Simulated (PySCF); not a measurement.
Na3, SMILES [Na][Na][Na] (connectivity only; charge and spin as stated), neutral, multiplicity 2.

The structure is a stationary point at B3LYP-D3(BJ)/def2-TZVP.

Two levels are set side by side: PBE/def2-TZVPD (PySCF) and B3LYP/def2-TZVPD (PySCF). Same geometry, gas phase. Differences are taken from unrounded values.

| quantity | B3LYP |
|---|---|
| α-spin orbital gap (eV) | 1.35 |
| β-spin orbital gap (eV) | 2.09 |
| dipole moment (D) | 0.06 |
| mean polarisability (bohr³) | 392.8 |

What does PBE give, and how far is it from B3LYP? (Estimate from the structure and the level; the computed values follow.)


```csv
quantity,PBE,PBE minus B3LYP
α-spin orbital gap (eV),0.68,-0.67
β-spin orbital gap (eV),1.43,-0.66
dipole moment (D),0.15,0.09
mean polarisability (bohr³),412.5,19.7
```

Loosely held outer electrons make PBE densities more polarisable. Differences between two approximate levels are no errors against the true value.

Rough cost on one machine, each run with all the roots and properties that it gave: B3LYP against PBE within a factor of 2.
